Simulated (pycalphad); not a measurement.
An equivalent pycalphad script:

```python
from pycalphad import Database, equilibrium, calculate, variables as v
import numpy as np
db = Database('COST507.tdb')
comps = ['CU', 'MG', 'VA']
phases = ['CUMG2', 'FCC_A1', 'HCP_A3', 'LAVES_C15', 'LIQUID']
eq = equilibrium(db, comps, phases, {v.X('MG'): 0.3712, v.T: np.arange(1600, 349, -50), v.P: 101325, v.N: 1}, output=['HM', 'SM'])
```

All values are pycalphad results on the COST 507 light-alloy database (1999) (1 atm), not direct measurements. No gas phase is included, though pure Mg would boil below 1327 °C. The database dates from 1999; later assessments differ in places, in temperatures and in the compounds included. Amounts are mole fractions of atoms. Kinetics are ignored, which matters at the lower temperatures.

Results at three of the temperatures:

```
T = 700.00 K, P = 101325 Pa, N = 1 mol of atoms
G = -39457 J/mol, H = -78 J/mol, S = 56.26 J/(mol K)  (SER reference)
chemical potentials (J/mol): Cu -42335, Mg -34583
phase             fraction      x(Cu)      x(Mg)
LAVES_C15           0.9179     0.6552     0.3448
CUMG2               0.0821     0.3333     0.6667
```

```
T = 550.00 K, P = 101325 Pa, N = 1 mol of atoms
G = -31528 J/mol, H = -4405 J/mol, S = 49.31 J/(mol K)  (SER reference)
chemical potentials (J/mol): Cu -34166, Mg -27061
phase             fraction      x(Cu)      x(Mg)
LAVES_C15           0.8952     0.6634     0.3366
CUMG2               0.1048     0.3333     0.6667
```

```
T = 450.00 K, P = 101325 Pa, N = 1 mol of atoms
G = -26856 J/mol, H = -7045 J/mol, S = 44.02 J/(mol K)  (SER reference)
chemical potentials (J/mol): Cu -29338, Mg -22650
phase             fraction      x(Cu)      x(Mg)
LAVES_C15           0.8889     0.6657     0.3343
CUMG2               0.1111     0.3333     0.6667
```

Changes of the phase set, refined by bisection:

```csv
T (°C),phases above,phases below
793.2,liquid,LAVES_C15 + liquid
552.3,LAVES_C15 + liquid,CUMG2 + LAVES_C15
```

Database names, with the compositions (at.%) that they take in these runs: LAVES_C15: Cu 65-67 Mg 33-35; CUMG2: Mg 67 Cu 33.
